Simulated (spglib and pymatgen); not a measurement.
The cell below is in an arbitrary setting: basis, origin, orientation and order of atoms are not standard.

```xyz
4
Lattice="4.1050 0.0000 0.0000 2.0525 2.0525 -4.1544 0.0000 4.1050 0.0000" Properties=species:S:1:pos:R:3 pbc="T T T"
Ag     4.0108     3.6998    -1.7952
Au     1.9583     3.6998    -3.8724
Au     4.0108     5.7523    -3.8724
Au     1.9583     1.6473    -1.7952
```

Task: Find the space group, the conventional cell and the occupied Wyckoff positions.

Result: Tetragonal, point group 4/mmm, Pearson symbol tI8; the primitive cell holds 4 atoms. Sites, in one of the equivalent choices of origin:

Space group I4/mmm (No. 139); a = b = 4.1050 Å, c = 8.3088 Å, α = β = γ = 90.00°

```
atom  site  symmetry       x       y       z
----  ----  --------  ------  ------  ------
Ag      2a     4/mmm  0.0000  0.0000  0.0000
Au      4d      -4m2  0.0000  0.5000  0.2500
Au      2b     4/mmm  0.0000  0.0000  0.5000
```

Structure: Materials Project mp-1183224, relaxed with DFT. Worked out with spglib and pymatgen to 0.01 Å.
